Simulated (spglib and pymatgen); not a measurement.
Space group Cmcm (No. 63); a = 18.0151 Å, b = 5.5027 Å, c = 5.5145 Å, α = β = γ = 90.00°

```tsv
atom	site	symmetry	x	y	z
Li	8e	2..	0.2631	0.0000	0.0000
Ca	4c	m2m	0.0000	0.2510	0.2500
Ta	8g	..m	0.3868	0.2542	0.2500
O	4c	m2m	0.0000	0.6696	0.2500
O	8g	..m	0.2846	0.3030	0.2500
O	8e	2..	0.3799	0.0000	0.0000
O	8e	2..	0.0847	0.0000	0.0000
```

Task: Expand the sites to the full conventional cell.

Result: 48 atoms, in fractional coordinates:

```json
[
 {"atom": "Li", "x": "0.2369", "y": "0.5000", "z": "0.0000"},
 {"atom": "Li", "x": "0.2369", "y": "0.5000", "z": "0.5000"},
 {"atom": "Li", "x": "0.2631", "y": "0.0000", "z": "0.0000"},
 {"atom": "Li", "x": "0.2631", "y": "0.0000", "z": "0.5000"},
 {"atom": "Li", "x": "0.7369", "y": "0.0000", "z": "0.0000"},
 {"atom": "Li", "x": "0.7369", "y": "0.0000", "z": "0.5000"},
 {"atom": "Li", "x": "0.7631", "y": "0.5000", "z": "0.0000"},
 {"atom": "Li", "x": "0.7631", "y": "0.5000", "z": "0.5000"},
 {"atom": "Ca", "x": "0.0000", "y": "0.2510", "z": "0.2500"},
 {"atom": "Ca", "x": "0.0000", "y": "0.7490", "z": "0.7500"},
 {"atom": "Ca", "x": "0.5000", "y": "0.2490", "z": "0.7500"},
 {"atom": "Ca", "x": "0.5000", "y": "0.7510", "z": "0.2500"},
 {"atom": "Ta", "x": "0.1132", "y": "0.2458", "z": "0.7500"},
 {"atom": "Ta", "x": "0.1132", "y": "0.7542", "z": "0.2500"},
 {"atom": "Ta", "x": "0.3868", "y": "0.2542", "z": "0.2500"},
 {"atom": "Ta", "x": "0.3868", "y": "0.7458", "z": "0.7500"},
 {"atom": "Ta", "x": "0.6132", "y": "0.2542", "z": "0.2500"},
 {"atom": "Ta", "x": "0.6132", "y": "0.7458", "z": "0.7500"},
 {"atom": "Ta", "x": "0.8868", "y": "0.2458", "z": "0.7500"},
 {"atom": "Ta", "x": "0.8868", "y": "0.7542", "z": "0.2500"},
 {"atom": "O", "x": "0.0000", "y": "0.3304", "z": "0.7500"},
 {"atom": "O", "x": "0.0000", "y": "0.6696", "z": "0.2500"},
 {"atom": "O", "x": "0.5000", "y": "0.1696", "z": "0.2500"},
 {"atom": "O", "x": "0.5000", "y": "0.8304", "z": "0.7500"},
 {"atom": "O", "x": "0.2154", "y": "0.1970", "z": "0.7500"},
 {"atom": "O", "x": "0.2154", "y": "0.8030", "z": "0.2500"},
 {"atom": "O", "x": "0.2846", "y": "0.3030", "z": "0.2500"},
 {"atom": "O", "x": "0.2846", "y": "0.6970", "z": "0.7500"},
 {"atom": "O", "x": "0.7154", "y": "0.3030", "z": "0.2500"},
 {"atom": "O", "x": "0.7154", "y": "0.6970", "z": "0.7500"},
 {"atom": "O", "x": "0.7846", "y": "0.1970", "z": "0.7500"},
 {"atom": "O", "x": "0.7846", "y": "0.8030", "z": "0.2500"},
 {"atom": "O", "x": "0.1201", "y": "0.5000", "z": "0.0000"},
 {"atom": "O", "x": "0.1201", "y": "0.5000", "z": "0.5000"},
 {"atom": "O", "x": "0.3799", "y": "0.0000", "z": "0.0000"},
 {"atom": "O", "x": "0.3799", "y": "0.0000", "z": "0.5000"},
 {"atom": "O", "x": "0.6201", "y": "0.0000", "z": "0.0000"},
 {"atom": "O", "x": "0.6201", "y": "0.0000", "z": "0.5000"},
 {"atom": "O", "x": "0.8799", "y": "0.5000", "z": "0.0000"},
 {"atom": "O", "x": "0.8799", "y": "0.5000", "z": "0.5000"},
 {"atom": "O", "x": "0.0847", "y": "0.0000", "z": "0.0000"},
 {"atom": "O", "x": "0.0847", "y": "0.0000", "z": "0.5000"},
 {"atom": "O", "x": "0.4153", "y": "0.5000", "z": "0.0000"},
 {"atom": "O", "x": "0.4153", "y": "0.5000", "z": "0.5000"},
 {"atom": "O", "x": "0.5847", "y": "0.5000", "z": "0.0000"},
 {"atom": "O", "x": "0.5847", "y": "0.5000", "z": "0.5000"},
 {"atom": "O", "x": "0.9153", "y": "0.0000", "z": "0.0000"},
 {"atom": "O", "x": "0.9153", "y": "0.0000", "z": "0.5000"}
]
```

Structure: Materials Project mp-1190183, relaxed with DFT. (spglib and pymatgen; tolerance 0.01 Å.)
